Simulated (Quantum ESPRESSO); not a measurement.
## Convergence series on SiP2O7 (P1, 40 atoms in the cell)

```
SiP2O7
1.0
    7.73367     0.00000     0.00000
    0.00000     7.73367     0.00000
    0.00000     0.00000     7.73367
Si P O
4 8 28
Direct
  0.99960   0.99487   0.98314
  0.49904   0.00947   0.49807
  0.51672   0.49338   0.00275
  0.98852   0.51596   0.50188
  0.62966   0.86998   0.12648
  0.37350   0.12627   0.88702
  0.88357   0.10979   0.61999
  0.11510   0.87940   0.39688
  0.11467   0.60803   0.86994
  0.87584   0.39580   0.11142
  0.39012   0.38153   0.38143
  0.63619   0.62756   0.61429
  0.92818   0.19634   0.10207
  0.07286   0.81428   0.91134
  0.57106   0.79743   0.60013
  0.43831   0.19833   0.38884
  0.43848   0.30891   0.90100
  0.56113   0.70203   0.11137
  0.06224   0.70896   0.40545
  0.93859   0.32220   0.59017
  0.09195   0.93006   0.18525
  0.88874   0.06154   0.81800
  0.60050   0.56864   0.79408
  0.39033   0.43661   0.19101
  0.91715   0.44550   0.30358
  0.11334   0.54659   0.70548
  0.39169   0.04893   0.69456
  0.59998   0.93456   0.28990
  0.18177   0.10701   0.93362
  0.80139   0.89076   0.06351
  0.80200   0.60439   0.56633
  0.18577   0.38773   0.45260
  0.30761   0.90374   0.44739
  0.69521   0.09060   0.55743
  0.69592   0.39424   0.04868
  0.29937   0.59563   0.93772
  0.49806   0.49118   0.50032
  0.01541   0.50184   0.00436
  0.00332   0.98981   0.49877
  0.48712   0.01009   0.00376
```

Method: LDA (PZ), GBRV 1.5 ultrasoft (LDA) pseudopotentials (plane waves; Quantum ESPRESSO).

The starting cell comes from a database of computed structures (which also holds hypothetical and non-ambient phases and stackings), without a prior relaxation at this level. Its atoms were displaced at random from the sites of space group no. 205. In the base run, forces exceed 1 eV/Å. Another mesh or the band path of this cell gives a smaller gap, so this value is not converged in the mesh.

Held fixed: ecutwfc = 40 Ry; ecutrho = 200 Ry; occupations = smearing; smearing = fermi-dirac; degauss = 0.00147 Ry; potentials = {Si: si_lda_v1.uspp.F.UPF, P: p_lda_v1.5.uspp.F.UPF, O: o_lda_v1.2.uspp.F.UPF}; conv_thr = 1e-10 Ry; mixing_beta = 0.7.

ΔF is the free energy per atom less that of the last row (automatic 4 4 4 1 1 1).

The series runs over K_POINTS = automatic 1 1 1 1 1 1; automatic 2 2 2 1 1 1; automatic 3 3 3 1 1 1; automatic 4 4 4 1 1 1.

**Question.** From which setting on does the pressure stay within 0.05 GPa of the last one?

**Answer.** From K_POINTS = automatic 2 2 2 1 1 1 on; the one before it is off by 0.24 GPa. The value it settles on is 1.20 GPa at this level of theory and with the other settings as held.

```
K_POINTS               ΔF (meV/atom)  pressure (GPa)  largest force (eV/Å)  gap on the mesh (eV)  k-points  plane waves
---------------------  -------------  --------------  --------------------  --------------------  --------  -----------
automatic 1 1 1 1 1 1           -5.3            0.96                15.351                 4.206         1        13264
automatic 2 2 2 1 1 1          -0.02            1.20                15.357                 4.074         4        13322
automatic 3 3 3 1 1 1          -0.01            1.20                15.358                 3.947        14        13343
automatic 4 4 4 1 1 1           0.00            1.20                15.358                 3.878        32        13330
```

Gaps are taken between levels on the mesh.
